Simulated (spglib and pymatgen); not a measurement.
```cif
data_Na12O66Ta24
_chemical_formula_sum 'Na12 Ta24 O66'
_space_group_name_H-M_alt 'R-3c :H'
_space_group_IT_number 167
_space_group_name_Hall '-R 3 2"c'
_cell_length_a 6.21813
_cell_length_b 6.21813
_cell_length_c 36.70374
_cell_angle_alpha 90.000
_cell_angle_beta 90.000
_cell_angle_gamma 120.000
loop_
_atom_site_label
_atom_site_type_symbol
_atom_site_symmetry_multiplicity
_atom_site_Wyckoff_symbol
_atom_site_fract_x
_atom_site_fract_y
_atom_site_fract_z
_atom_site_occupancy
Na1 Na 12 c 0.00000 0.00000 0.16545 1
Ta1 Ta 18 e 0.36316 0.36316 0.25000 1
Ta2 Ta 6 b 0.00000 0.00000 0.00000 1
O1 O 36 f 0.03131 0.27775 0.03062 1
O2 O 18 e 0.24814 0.24814 0.75000 1
O3 O 12 c 0.00000 0.00000 0.09398 1
```

Task: Decompose the zone-centre vibrations into irreducible representations and say which are IR or Raman active.

Result: Point group -3m, 34 atoms in the primitive cell, 102 modes. Γ = 7A1g + 9A2g + 16Eg + 8A1u + 10A2u + 18Eu. Acoustic: A2u + Eu. IR active: 9A2u + 17Eu. Raman active: 7A1g + 16Eg. Silent: 9A2g + 8A1u. (Labels as in phonopy's character tables, standard setting.)

Coordinates from mp-3285 of the Materials Project (computed, not measured). Worked out with spglib and pymatgen to 0.01 Å.
